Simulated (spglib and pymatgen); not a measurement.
Total pair distribution g(r) of the ideal crystal, all pairs weighted alike, broadened by a Gaussian of σ = 0.08 Å:

(r (Å), g(r)): (0.9, 0.00); (1.0, 0.01); (1.1, 0.25); (1.2, 1.28); (1.3, 1.44); (1.4, 0.79); (1.5, 2.05); (1.6, 1.97); (1.7, 0.42); (1.8, 0.02); (1.9, 0.01); (2.0, 0.19); (2.1, 0.86); (2.2, 1.20); (2.3, 1.01); (2.4, 1.27); (2.5, 1.63); (2.6, 1.16); (2.7, 0.59); (2.8, 0.44); (2.9, 0.68); (3.0, 1.07); (3.1, 1.01); (3.2, 0.88); (3.3, 0.81); (3.4, 0.92); (3.5, 0.83); (3.6, 0.69); (3.7, 0.74); (3.8, 0.76); (3.9, 0.87); (4.0, 1.24); (4.1, 1.35); (4.2, 0.98); (4.3, 0.95); (4.4, 1.10); (4.5, 0.98); (4.6, 1.06); (4.7, 1.04); (4.8, 1.17); (4.9, 1.02); (5.0, 0.97); (5.1, 1.09); (5.2, 1.07); (5.3, 0.87); (5.4, 0.98); (5.5, 1.23); (5.6, 1.13); (5.7, 0.99); (5.8, 0.92); (5.9, 1.10); (6.0, 1.32)

Question: To which candidate does the pair distribution belong?
(A) VSnPO5, P-1 (No. 2), a = 5.3577 Å, b = 6.6278 Å, c = 6.9834 Å, α = 113.06°, β = 107.20°, γ = 95.39°
(B) Sn2PCO6, P2₁/c (No. 14), a = 4.8277 Å, b = 6.0334 Å, c = 22.7456 Å, α = γ = 90.00°, β = 94.88°
(C) LiSn2(PO4)3, R-3c, hexagonal axes (No. 167), a = b = 8.6588 Å, c = 21.3156 Å, α = β = 90.00°, γ = 120.00°
(D) NbSn(PO4)3, R3c, hexagonal axes (No. 161), a = b = 8.7787 Å, c = 22.7007 Å, α = β = 90.00°, γ = 120.00°

Answer: B, Sn2PCO6, P2₁/c (No. 14), a = 4.8277 Å, b = 6.0334 Å, c = 22.7456 Å, α = γ = 90.00°, β = 94.88°

Other candidates: NbSn(PO4)3, DFT-relaxed, Materials Project mp-2713956; VSnPO5, DFT-relaxed, Materials Project mp-558344; LiSn2(PO4)3, DFT-relaxed, Materials Project mp-562473.

The structure is the DFT-relaxed one (GGA, GGA+U or r2SCAN) of Materials Project entry mp-559291. Analysis: spglib and pymatgen, 0.01 Å.
